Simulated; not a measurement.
## Sn2Ge (model cell, started as cuprite): a soft mode frozen in

Which phase does Sn2Ge (model cell, started as cuprite) fall into along its unstable mode, and how much energy does it gain?

Method: DFT LDA, scalar-relativistic, plane waves, PAW.

The structure was built from a prototype and need not be the compound's stable phase.

**1. Set-up**

It takes space group Pn-3m (No. 224, cubic). The conventional cell has a = 5.876 Å, b = 5.876 Å, c = 5.876 Å, α = 90.00°, β = 90.00°, γ = 90.00°. Nearest to Ge lie 4 Sn at 2.54 Å. Sn has 2 Ge at 2.54 Å nearest. Farther neighbours are not listed.

Coordinates:

```cif
data_structure
_symmetry_space_group_name_H-M 'P 1'
_symmetry_Int_Tables_number 1
_cell_length_a 5.8755
_cell_length_b 5.8755
_cell_length_c 5.8755
_cell_angle_alpha 90.000
_cell_angle_beta 90.000
_cell_angle_gamma 90.000
_cell_volume 202.83
loop_
_atom_site_label
_atom_site_type_symbol
_atom_site_fract_x
_atom_site_fract_y
_atom_site_fract_z
_atom_site_occupancy
Ge1 Ge 0.00000 0.00000 0.00000 1
Ge2 Ge 0.50000 0.50000 0.50000 1
Sn3 Sn 0.25000 0.25000 0.25000 1
Sn4 Sn 0.75000 0.75000 0.25000 1
Sn5 Sn 0.75000 0.25000 0.75000 1
Sn6 Sn 0.25000 0.75000 0.75000 1
```

**2. The dispersion**

The cell comes from relaxations at this level that are not shown. Stability and thermal properties need the whole zone. Linear response on a 2×2×2 q mesh gives force constants as far as a supercell of that size would.

The input, input.yaml:

```yaml
crystal:
  lattice:
    - [5.87551948, 0.0, 0.0]
    - [0.0, 5.87551948, 0.0]
    - [0.0, 0.0, 5.87551948]
  atoms:
    - { symbol: Ge, position: [0.0, 0.0, 0.0] }
    - { symbol: Ge, position: [0.5, 0.5, 0.5] }
    - { symbol: Sn, position: [0.25, 0.25, 0.25] }
    - { symbol: Sn, position: [0.75, 0.75, 0.25] }
    - { symbol: Sn, position: [0.75, 0.25, 0.75] }
    - { symbol: Sn, position: [0.25, 0.75, 0.75] }
kpoints:
  mp_grid: { grid: [6, 6, 6] }
hamiltonian:
  xc: lda
scf:
  occupations: { method: methfessel_paxton, width: 0.2 }
output:
  eigenvalues: true
phonons:
  method: dfpt
  qmesh: [2, 2, 2]
  temperatures: { t_max: 1000, t_step: 50 }
  qpath:
    path:
      - [[0.0, 0.0, 0.0], [0.0, 0.5, 0.0], [0.5, 0.5, 0.0], [0.0, 0.0, 0.0], [0.5, 0.5, 0.5], [0.0, 0.5, 0.0]]
      - [[0.5, 0.5, 0.5], [0.5, 0.5, 0.0]]
    npoints: 10
```

Launch:

```sh
dft run input.yaml --threads 8 --pin off --max-ram 14336MiB --backend cpu --events-out ev --progress --plain --runs-dir out
```

Numbers of over 12 decimals in the logs are rounded to 6 here.

The log of the run:

```text
Warning: phonons: the dynamical matrix that this run interpolates holds no multipole term above the dipole-dipole one, and a site of this crystal is no centre of inversion, so its interpolated transverse optical and acoustic branches and sound speeds can stay off near Gamma, and the density of states and the thermodynamics with them. What a run solves at a wave vector of phonons.qpoints, Gamma apart, where the deck admits one, is free of this, and under fd what a larger phonons.supercell samples
Engine: dft, aarch64-unknown-linux-gnu
Pseudopotentials: kind: paw
Pseudopotential: Ge, paw, valence charge 14, recommended cutoff 420 eV (normal), Ge.paw
Pseudopotential: Sn, paw, valence charge 14, recommended cutoff 420 eV (normal), Sn.paw
Functional definition: SPW92
  exchange = slater_x
  correlation = pw_c
Crystal: 6 atoms, lattice volume = 202.833 Å³
Basis set: ecut = 420 eV, 3911 PW (Γ), exchange–correlation on 80×80×80 points (8 copies of the dense FFT grid, shifted against one another)
Bands: 51, of which v1, the nominal top of the filled ones, is band 42 counted from 1 (41 counted from 0)
Symmetry: 48 space group operations
k-points: 20 of 216
Non-local potential: Ge, projectors of the file, l = 0: 2, l = 1: 2, l = 2: 3, l = 3: 1
Non-local potential: Sn, projectors of the file, l = 0: 2, l = 1: 2, l = 2: 2, l = 3: 2
PAW form: soft (Blöchl's): semilocal exchange-correlation on the pseudo side does not see the compensation charge
PAW frozen core: Ge, regenerated for the run's functional, and the local potential with it (the file was generated under x = pbe(κ = 0.804, μ = 0.219515), c = pbe(β = 0.066725))
PAW frozen core: Sn, regenerated for the run's functional, and the local potential with it (the file was generated under x = pbe(κ = 0.804, μ = 0.219515), c = pbe(β = 0.066725))
PAW one-centre angular grid: Ge, 590 points (default); XC on 64 Gauss nodes
PAW one-centre angular grid: Sn, 590 points (default); XC on 64 Gauss nodes
Initial density: superposition of atomic densities (neutral atoms: chi_scale 0, normalization atom), corrected by the library's trained network
Initial wavefunctions: pseudopotential atomic-orbital guess
Functional: x = slater, c = lda
SCF iter   1: F=—  HF=-31944.810495 eV  |F-HF|=—  |Δ(HF+E_count)|=         —  Δρ=5.28e-3  dr2=3.46e-2  ethr=1.77e-3  ⟨swp⟩=7.7  Hψ=4445  notcnv=0
preconditioner: auto → LDOS  [metal: Δε(μ)=0.083 eV  Ē_g=7.012 eV  σ=0.200 eV  W_gap=0.34  n_scr=32 (ndim 8)  ℏωp=12.8 eV  f_vac=0.012  D(μ)=3.43/eV (n_scr^D=18)  β→1.0]
SCF iter   2: F=—  HF=-31944.802613 eV  |F-HF|=—  |Δ(HF+E_count)|=   7.88e-3  S|Δr|=    0.00e0  Δρ=2.44e-3  dr2=9.16e-3  ethr=4.12e-5  ⟨swp⟩=2.0  Hψ=2041  notcnv=0
preconditioner: auto → Kerker (q_TF=auto, 2.355 Å⁻¹)  [metal: Δε(μ)=0.078 eV  Ē_g=7.015 eV  σ=0.200 eV  W_gap=0.32  n_scr=32 (ndim 8)  ℏωp=12.8 eV  f_vac=0.006  D(μ)=3.46/eV (n_scr^D=18)  β→0.5]
SCF iter   3: F=—  HF=-31944.796608 eV  |F-HF|=—  |Δ(HF+E_count)|=   6.00e-3  S|Δr|=    0.00e0  Δρ=6.52e-4  dr2=1.22e-3  ethr=1.09e-5  ⟨swp⟩=2.0  Hψ=1828  notcnv=0
SCF iter   4: F=—  HF=-31944.796375 eV  |F-HF|=—  |Δ(HF+E_count)|=   2.33e-4  S|Δr|=    0.00e0  Δρ=1.58e-4  dr2=6.88e-5  ethr=1.45e-6  ⟨swp⟩=2.0  Hψ=1163  notcnv=0
SCF iter   5: F=—  HF=-31944.796348 eV  |F-HF|=—  |Δ(HF+E_count)|=   2.74e-5  S|Δr|=    0.00e0  Δρ=5.69e-5  dr2=8.67e-6  ethr=8.20e-8  ⟨swp⟩=2.0  Hψ=1839  notcnv=0
SCF iter   6: F=—  HF=-31944.796342 eV  |F-HF|=—  |Δ(HF+E_count)|=   5.05e-6  S|Δr|=    0.00e0  Δρ=1.86e-5  dr2=7.44e-7  ethr=1.03e-8  ⟨swp⟩=2.0  Hψ=1844  notcnv=0
SCF iter   7: F=—  HF=-31944.796341 eV  |F-HF|=—  |Δ(HF+E_count)|=   1.38e-6  S|Δr|=    0.00e0  Δρ=4.85e-6  dr2=9.17e-8  ethr=8.86e-10  ⟨swp⟩=3.0  Hψ=1882  notcnv=0
SCF iter   8: F=—  HF=-31944.796341 eV  |F-HF|=—  |Δ(HF+E_count)|=   1.20e-8  S|Δr|=    0.00e0  Δρ=1.37e-6  dr2=6.05e-9  ethr=1.09e-10  ⟨swp⟩=2.6  Hψ=1782  notcnv=0
SCF iter   9: F=—  HF=-31944.796341 eV  |F-HF|=—  |Δ(HF+E_count)|=   2.87e-9  S|Δr|=    0.00e0  Δρ=3.42e-7  dr2=3.55e-10  ethr=7.20e-12  ⟨swp⟩=2.0  Hψ=1102  notcnv=0
SCF iter  10: F=—  HF=-31944.796341 eV  |F-HF|=—  |Δ(HF+E_count)|=  1.13e-10  S|Δr|=    0.00e0  Δρ=7.30e-8  dr2=1.38e-11  ethr=1.00e-12  ⟨swp⟩=1.0  Hψ=996  notcnv=0
SCF iter  11: F=-31944.796341 eV  HF=-31944.796341 eV  |F-HF|=3.64e-12  |Δ(HF+E_count)|=    0.00e0  S|Δr|=    0.00e0  Δρ=1.77e-8  dr2=7.73e-13  ethr=1.00e-12  ⟨swp⟩=12.4  Hψ=4933  notcnv=0
SCF 1 converged in 11 iterations: F = -31944.796341 eV  dr2 = 7.73e-13
  greatest PAW one-centre occupation: 0.998 electrons in one spin orbital (limit 2), on the Ge atom at site 1 (counted from 0), in its partial waves of l = 2
Initial density: read from a saved state, or passed on in memory by an earlier SCF of this step, an earlier step, the calling program or the single point that the run made first
iter 1 solved again at ethr=1.74e-7 eV; its pass at ethr=3.10e-3 eV (dr2=1.47e-4 eV) is discarded
SCF iter   1: F=—  HF=-31944.796344 eV  |F-HF|=—  |Δ(HF+E_count)|=         —  Δρ=6.05e-7  dr2=7.99e-10  ethr=1.74e-7  ⟨swp⟩=3.9  Hψ=6994  notcnv=0
eigensolver tolerance schedule: the retry pair's looser diagonalisation over-reported the residual by 183352.30 of it (diagonalisation noise at an unbounded share of the residual, at the tolerance the schedule requests for it); recorded, not acted on — ethr = c·dr2/N_el stays at c = 1.0e-1
preconditioner: auto → Kerker (q_TF=auto, 2.355 Å⁻¹)  [metal: Δε(μ)=0.078 eV  Ē_g=7.015 eV  σ=0.200 eV  W_gap=0.32  n_scr=32 (ndim 8)  ℏωp=12.8 eV  f_vac=0.005  D(μ)=3.44/eV (n_scr^D=18)]
SCF iter   2: F=—  HF=-31944.796341 eV  |F-HF|=—  |Δ(HF+E_count)|=   2.89e-6  S|Δr|=    0.00e0  Δρ=4.56e-7  dr2=3.98e-10  ethr=1.00e-12  ⟨swp⟩=4.2  Hψ=2989  notcnv=0
SCF iter   3: F=—  HF=-31944.796341 eV  |F-HF|=—  |Δ(HF+E_count)|=  3.71e-10  S|Δr|=    0.00e0  Δρ=2.38e-7  dr2=1.23e-10  ethr=1.00e-12  ⟨swp⟩=2.0  Hψ=1242  notcnv=0
SCF iter   4: F=—  HF=-31944.796341 eV  |F-HF|=—  |Δ(HF+E_count)|=  1.09e-10  S|Δr|=    0.00e0  Δρ=1.23e-7  dr2=3.59e-11  ethr=1.00e-12  ⟨swp⟩=1.0  Hψ=1020  notcnv=0
SCF iter   5: F=—  HF=-31944.796341 eV  |F-HF|=—  |Δ(HF+E_count)|=  1.09e-11  S|Δr|=    0.00e0  Δρ=9.82e-8  dr2=2.08e-11  ethr=1.00e-12  ⟨swp⟩=1.0  Hψ=1020  notcnv=0
SCF iter   6: F=-31944.796341 eV  HF=-31944.796341 eV  |F-HF|=1.46e-11  |Δ(HF+E_count)|=  1.09e-11  S|Δr|=    0.00e0  Δρ=6.30e-8  dr2=8.50e-12  ethr=1.00e-12  ⟨swp⟩=4.3  Hψ=3257  notcnv=0
SCF 2 converged in 6 iterations: F = -31944.796341 eV  dr2 = 8.50e-12
phonons: the bands overlap, so this run is a metal and interpolates without the dipole-dipole term. If the crystal is really an insulator or semiconductor, its LO-TO splitting is missing
NSCF: frozen V_eff on 20 k-points
NSCF: frozen V_eff on 68 k-points
DFPT response loops at q = (0, 0, 0) (fractional): preconditioner auto → Kerker (q_TF=auto, 2.355 Å⁻¹) (partly filled bands, converged f_vac=0.005); β = 1.00, the filter's whole step (`scf.mixing.beta` (0.50) is not read by the response loops under this deck's `scf.mixing.preconditioner`; to damp them name `kerker` or `kerker_dos`, under which they read `scf.mixing.beta`, and type it under 1.00, their step now; both keys bind the ground state too); Broyden in place of MSR1
NSCF: frozen V_eff on 224 k-points
DFPT response loops at q = (0, 0, -0.5) (fractional): mixed as the last ones told, above
NSCF: frozen V_eff on 224 k-points
DFPT response loops at q = (0, -0.5, -0.5) (fractional): mixed as the last ones told, above
NSCF: frozen V_eff on 136 k-points
DFPT response loops at q = (-0.5, -0.5, -0.5) (fractional): mixed as the last ones told, above
SCF converged after 11 iterations
Stability not checked: this state was not tested for a lower state beside it, because cold or Methfessel-Paxton smearing, or corrected tetrahedra, fill the levels in a way that the test cannot read (fill_not_monotonic; see scf.lower_state_search)
Free energy (F): -31944.796341 eV
Harris-Foulkes:  -31944.796341 eV  (|F-HF|=3.64e-12)
Internal energy: -31944.798334 eV  (E = F + TS)
E sigma→0 (E₀):  -31944.796839 eV
Entropy (-TS):   0.001993 eV (0.332 meV/atom)
Fermi energy:    6.352241 eV
--- Per-component energies (eV) ---
  E_band       = -939.088943
  E_kinetic    = 970.487407
  E_local      = -10338.623102  (includes V_loc(G=0)·N_el)
  E_nonlocal   = 727.397703
  E_hartree    = 5131.422977
  E_xc         = -1663.574410
  E_vxc        = -520.309354  (∫ρ·V_xc dr)
  E_paw        = -19854.162525  (= ΣΔE_a)
  E_vpaw       = -2040.888170  (= ΣTr[D̂ρ^β])
  E_aug_tail   = 0.000705  (compensation charges beyond the density's cutoff)
  E_ewald      = -6923.263336
  E_core_change = 5.516245  (= ΣΔE_core)
  E_smearing   = 0.001993  (= −TS)
  E_closure    = -0.000000  (closes the sum)
  Σ components = -31944.796341   (vs F -31944.796341, Δ=0.00e0)
--- Band table (eV; the first three rows and the last of 20) ---
  k-point 0: bands = [... 38 lower, 3.3862, 4.3290, 4.3290, 7.3759, 7.3759, 7.3759, 7.9379, 7.9379, ... 5 higher]
  k-point 1: bands = [... 38 lower, 4.4491, 4.4651, 4.6021, 6.9427, 6.9445, 6.9445, 7.9451, 8.1760, ... 5 higher]
  k-point 2: bands = [... 38 lower, 4.8051, 5.3192, 5.6480, 6.1354, 6.7092, 6.7092, 7.5279, 7.6582, ... 5 higher]
  k-point 19: bands = [... 38 lower, 4.6530, 6.2191, 6.2191, 6.2191, 8.4217, 8.4217, 8.4878, 8.4878, ... 5 higher]
--- Phonons (Γ-DFPT): 2 representative perturbations + reference (Σ response iterations 6) ---
  ASR residual: 4.185e-5 → 0.000e0 eV/Å²; symmetrization residual: 4.081e-6 eV/Å²
  ASR residual per site (eV/Å²): 2.64e-7 2.64e-7 4.18e-5 4.18e-5 4.18e-5 4.18e-5
  Γ frequencies (cm⁻¹): -85.07 -85.07 -85.07 -79.39 -79.39 -77.62 -77.62 -77.62 0.00 0.00 0.00 161.82 161.82 161.82 178.05 253.08 253.08 253.08
--- Phonons (arbitrary-q DFPT): 4 irreducible q on the 2×2×2 mesh ---
  q = [0.0000, 0.0000, 0.0000] (star 1, of the zone-centre solve; hermiticity 1.13e-6, symmetrization 7.73e-12): -85.07 -85.07 -85.07 -79.39 -79.39 -77.62 -77.62 -77.62 -0.00 0.00 0.00 161.82 161.82 161.82 178.05 253.08 253.08 253.08
  q = [0.0000, 0.0000, -0.5000] (star 3, 4 solved perturbations in 284 linear systems a pass and spin channel, the states on 112 of 216 k-point pairs; hermiticity 1.45e-6, symmetrization 2.10e-9): -89.53 -89.53 -80.21 -80.21 -76.99 -76.99 -62.12 -62.12 -33.25 -33.25 88.72 88.72 153.81 153.81 230.13 230.13 256.16 256.16
  q = [0.0000, -0.5000, -0.5000] (star 3, 4 solved perturbations in 284 linear systems a pass and spin channel, the states on 112 of 216 k-point pairs; hermiticity 2.30e-6, symmetrization 2.17e-9): -88.54 -88.54 -82.36 -82.36 -67.69 -67.69 -62.59 -62.59 -31.65 -31.65 86.11 86.11 150.79 150.79 226.33 226.33 250.82 250.82
  q = [-0.5000, -0.5000, -0.5000] (star 1, 2 solved perturbations in 108 linear systems a pass and spin channel, the states on 68 of 216 k-point pairs; hermiticity 4.27e-7, symmetrization 1.38e-9): -103.32 -103.32 -103.32 -65.31 -65.31 -65.31 -58.53 -58.53 -30.76 -30.76 -30.76 165.14 165.14 165.14 175.45 250.40 250.40 250.40
  sum rule: each row above includes the acoustic sum rule's correction from the zone centre's row sums; it moved no ω² by more than (0.38 cm⁻¹)²
  mesh force constants: q→R imaginary residual 2.77e-17; ASR residual 4.185e-5 → 0.000e0 eV/Å²; symmetrization residual 6.217e-15 eV/Å²
  interpolated dispersion: 62 rows × 18 modes
  density of states and harmonic sums: on the 12×12×12 q-mesh, interpolated from the force constants of a 2×2×2 supercell (no non-analytic term)
  largest difference from the sums on the solved wave vectors: F 7.07e-2 eV, S 9.06e-5 and C_V 2.13e-5 eV/K
  zero-point energy: 0.089249 eV/cell   skipped modes (ω ≤ 0): 846, of them read as no rigid motion or as one in doubt: 843 (1.002e1 modes/cell left out, lowest -103.32 cm⁻¹)   left out of the sums: 5.57e-1 of the cell's modes: C_V's classical limit lies that fraction below 3 k_B per atom; for a crystal, a wire or a layer, F and S can be off by more, and a phonons.interpolated_qmesh denser along its periods is the remedy for the sampling
```

Elapsed: 2.5 min, on 8 threads of Arm Neoverse V2, shared host; peak memory 3.1 GiB.

Reading the cycles: dr2 is the Hartree energy of the density residual (eV), the measure of convergence; HF is the Harris–Foulkes estimate of the energy, which meets the free energy F at convergence.

This step gave:

| Property | Result |
| --- | --- |
| volume per atom | 33.81 Å³ |
| gap on the k-mesh | 0 eV |
| sum-rule residual before enforcement | 4.18e-5 eV/Å² |
| lowest frequency on the path | -103.3 cm⁻¹ |
| point group | m-3m |
| highest frequency on the path or at a solved wavevector | 256.2 cm⁻¹ |
| highest optical mode at the zone centre (no LO-TO term) | 253.1 cm⁻¹ |
| lowest optical zone-centre mode | -85.07 cm⁻¹ |
| lowest mode on the q mesh (acoustic modes at Γ apart) | -103.3 cm⁻¹ |

Frequencies (cm⁻¹) solved at each irreducible wavevector; negative means imaginary. Frequencies by wavevector, by row:

```tsv
q in reciprocal lattice units	star	mode 1	mode 2	mode 3	mode 4	mode 16	mode 17	mode 18
0 0 0	1	-85.1	-85.1	-85.1	-79.4	253.1	253.1	253.1
0 0 -0.5	3	-89.5	-89.5	-80.2	-80.2	230.1	256.2	256.2
0 -0.5 -0.5	3	-88.5	-88.5	-82.4	-82.4	226.3	250.8	250.8
-0.5 -0.5 -0.5	1	-103.3	-103.3	-103.3	-65.3	250.4	250.4	250.4
```

Interpolated from a 2×2×2 q mesh. The phonon branches at the labelled points (cm⁻¹):

```tsv
point	branch 1	branch 2	branch 3	branch 4	branch 15	branch 16	branch 17	branch 18
Γ	-85	-85	-85	-79	178	253	253	253
halfway	-88	-84	-81	-81	204	247	255	255
X	-90	-90	-80	-80	230	230	256	256
halfway	-88	-88	-84	-84	228	228	254	254
M	-88	-88	-82	-82	226	226	251	251
halfway	-86	-86	-85	-85	210	244	253	255
Γ	-85	-85	-85	-79	178	253	253	253
halfway	-93	-93	-78	-77	209	243	253	253
R	-103	-103	-103	-65	176	250	250	250
halfway	-97	-94	-83	-78	211	240	252	252
X	-90	-90	-80	-80	230	230	256	256
jump to R	-103	-103	-103	-65	176	250	250	250
halfway	-98	-98	-92	-72	202	244	251	251
M	-88	-88	-82	-82	226	226	251	251
```

Symmetry leaves 4 wavevectors to solve. The lowest mode among them, the acoustic zeros apart, lies at q = (-0.5, -0.5, -0.5) and is imaginary, 103.3i cm⁻¹, so the energy falls along it.

**3. The mode frozen in, largest atomic shift 0 Å**

The mode followed lies at q = (-0.5, -0.5, -0.5) with frequency 103.3i cm⁻¹ and is 3-fold degenerate, the softest among the wavevectors solved. At small amplitude the distorted cell has space group no. 141 by a symmetry search on the positions. The undistorted cell that holds it gives the zero of energy on the same k mesh.

System of this step: Sn2Ge (model cell, started as cuprite). It takes space group Pn-3m (No. 224, cubic). The conventional cell has a = 5.876 Å, b = 5.876 Å, c = 5.876 Å, α = 90.00°, β = 90.00°, γ = 90.00°. Ge has 4 Sn at 2.54 Å nearest. Sn has 2 Ge at 2.54 Å nearest. Farther neighbours are not listed.

The input, input.yaml:

```yaml
crystal:
  lattice:
    - [5.87551948, 5.87551948, 0.0]
    - [5.87551948, 0.0, 5.87551948]
    - [5.87551948, 0.0, -5.87551948]
  atoms:
    - { symbol: Ge, position: [0.0, 0.0, 0.0] }
    - { symbol: Ge, position: [0.0, 0.5, 0.5] }
    - { symbol: Ge, position: [0.5, 0.25, 0.75] }
    - { symbol: Ge, position: [0.5, 0.75, 0.25] }
    - { symbol: Sn, position: [0.25, 0.125, 0.875] }
    - { symbol: Sn, position: [0.25, 0.625, 0.375] }
    - { symbol: Sn, position: [0.75, 0.125, 0.875] }
    - { symbol: Sn, position: [0.75, 0.625, 0.375] }
    - { symbol: Sn, position: [0.25, 0.625, 0.875] }
    - { symbol: Sn, position: [0.25, 0.125, 0.375] }
    - { symbol: Sn, position: [0.75, 0.125, 0.375] }
    - { symbol: Sn, position: [0.75, 0.625, 0.875] }
kpoints:
  mp_grid: { grid: [6, 6, 6] }
hamiltonian:
  xc: lda
scf:
  occupations: { method: methfessel_paxton, width: 0.2 }
output:
  forces: true
  stress: true
  eigenvalues: true
```

The log of the run:

```text
[...]
Crystal: 12 atoms, lattice volume = 405.666 Å³
Basis set: ecut = 420 eV, 7823 PW (Γ)
Bands: 101, of which v1, the nominal top of the filled ones, is band 84 counted from 1 (83 counted from 0)
Symmetry: 96 space group operations
[...]
k-points: 16 of 216
[...]
k-point 0: bands = [... 80 lower, 6.2228, 6.2228, 6.2228, 7.3756, 7.3756, 7.3756, 7.9438, 7.9438, ... 13 higher]
  k-point 1: bands = [... 80 lower, 6.1153, 6.1153, 6.5541, 6.8799, 6.8799, 7.4510, 7.6309, 7.9053, ... 13 higher]
  k-point 2: bands = [... 80 lower, 5.8143, 5.8143, 6.4041, 6.4672, 6.4672, 6.5091, 7.2290, 7.2290, ... 13 higher]
  k-point 15: bands = [... 80 lower, 5.4446, 5.4446, 5.8221, 5.8221, 6.1977, 6.1977, 6.8564, 6.8564, ... 13 higher]
[key lines of the parts left out:]
SCF converged after 8 iterations
Free energy (F): -63889.554260 eV
Fermi energy:    6.426549 eV
P = ⅓ Tr σ = 0.1840 GPa (1.840 kbar)
```

Run time: 4.8 s. Hardware: 8 threads; peak memory 2 GiB; 36 s of CPU time.

Numbers from this step:

```
pressure                         : 0.1840 GPa
energy from the undistorted cell : 0 meV/atom
```

The run ends at a pressure of 0.18 GPa.

**4. The mode frozen in, largest atomic shift 0.6 Å**

The atoms are moved along the unstable eigenvector, the largest shift by 0.6 Å, with the cell fixed.

The input, input.yaml:

```yaml
crystal:
  lattice:
    - [5.87551948, 5.87551948, 0.0]
    - [5.87551948, 0.0, 5.87551948]
    - [5.87551948, 0.0, -5.87551948]
  atoms:
    - { symbol: Ge, position: [0.0791688032, -0.0395844016, -0.0395844016] }
    - { symbol: Ge, position: [-0.0791688032, 0.5395844016, 0.5395844016] }
    - { symbol: Ge, position: [0.5791688032, 0.2104155984, 0.7104155984] }
    - { symbol: Ge, position: [0.4208311968, 0.7895844016, 0.2895844016] }
    - { symbol: Sn, position: [0.1884964119, 0.2133951946, 0.905751794] }
    - { symbol: Sn, position: [0.3115035881, 0.5366048054, 0.344248206] }
    - { symbol: Sn, position: [0.6884964119, 0.155751794, 0.9633951946] }
    - { symbol: Sn, position: [0.8115035881, 0.594248206, 0.2866048054] }
    - { symbol: Sn, position: [0.1884964119, 0.5981083935, 0.905751794] }
    - { symbol: Sn, position: [0.3115035881, 0.1518916065, 0.344248206] }
    - { symbol: Sn, position: [0.6884964119, 0.155751794, 0.3481083935] }
    - { symbol: Sn, position: [0.8115035881, 0.594248206, 0.9018916065] }
kpoints:
  mp_grid: { grid: [6, 6, 6] }
hamiltonian:
  xc: lda
scf:
  occupations: { method: methfessel_paxton, width: 0.2 }
output:
  forces: true
  stress: true
  eigenvalues: true
```

The log of the run:

```text
[...]
Crystal: 12 atoms, lattice volume = 405.666 Å³
Basis set: ecut = 420 eV, 7823 PW (Γ)
Bands: 101, of which v1, the nominal top of the filled ones, is band 84 counted from 1 (83 counted from 0)
Symmetry: 16 space group operations
[...]
k-points: 30 of 216
[...]
k-point 0: bands = [... 80 lower, 6.2386, 6.2386, 6.2539, 6.2539, 6.6555, 6.7191, 7.6626, 7.6626, ... 13 higher]
  k-point 1: bands = [... 80 lower, 5.7896, 6.0476, 6.1801, 6.2181, 6.7964, 7.1548, 7.4172, 7.5979, ... 13 higher]
  k-point 2: bands = [... 80 lower, 5.5552, 5.7557, 6.0240, 6.0399, 6.6923, 6.8757, 7.0941, 7.3828, ... 13 higher]
  k-point 29: bands = [... 80 lower, 5.4529, 5.4529, 5.7203, 5.7203, 6.0868, 6.0868, 6.6436, 6.6436, ... 13 higher]
[key lines of the parts left out:]
SCF converged after 7 iterations
Free energy (F): -63893.975806 eV
Fermi energy:    6.327964 eV
P = ⅓ Tr σ = -2.7502 GPa (-27.502 kbar)
```

Wall time 9.3 s (8 threads); peak memory 2.3 GiB; 72 s of CPU time.

Numbers from this step:

```
pressure                         : -2.750 GPa
energy from the undistorted cell : -368.5 meV/atom
```

The energy, extrapolated to zero smearing, is -368.48 meV/atom against the undistorted cell.

The run ends at a pressure of -2.75 GPa, with forces up to 0.66 eV/Å.

[end of part 1 of 2]

[Logs are printed without paths, hosts, clocks, repeated set-up lines and the standing remarks that a program may print on its own settings, such as how far it seeks lower states.]

[Hosts, paths, dates, database ids (printed as entryN), source tags and the programs' standing remarks are cut or masked in the printed files.]
